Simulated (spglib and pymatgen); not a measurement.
**NaAg2 structure problem**

An unreduced description of a crystal follows.

```yaml
crystal:
  lattice:
    - [0.00000, 3.95632, 3.95632]
    - [7.91263, 7.91263, 7.91263]
    - [3.95632, 0.00000, -3.95632]
  atoms:
    - { symbol: Ag, position: [0.14023, 0.10506, 0.87298] }
    - { symbol: Ag, position: [0.14023, 0.10506, 0.37298] }
    - { symbol: Ag, position: [0.64023, 0.10506, 0.87298] }
    - { symbol: Ag, position: [0.64023, 0.60506, 0.37298] }
    - { symbol: Na, position: [0.64023, 0.73006, 0.87298] }
    - { symbol: Na, position: [0.64023, 0.48006, 0.87298] }
```

### Question
What is the symmetry of this crystal? Give space group, standard cell and sites.

### Answer
Cubic, point group m-3m, Pearson symbol cF24, cubic Laves (MgCu2 type) structure; the primitive cell holds 6 atoms. Sites, in one of the equivalent choices of origin:

Space group Fd-3m, origin choice 1 (No. 227); a = b = c = 7.9126 Å, α = β = γ = 90.00°

```csv
atom,site,symmetry,x,y,z
Na,8a,-43m,0.0000,0.0000,0.0000
Ag,16d,.-3m,0.6250,0.6250,0.6250
```

Coordinates from mp-30352 of the Materials Project (computed, not measured). Analysis: spglib and pymatgen, 0.01 Å.
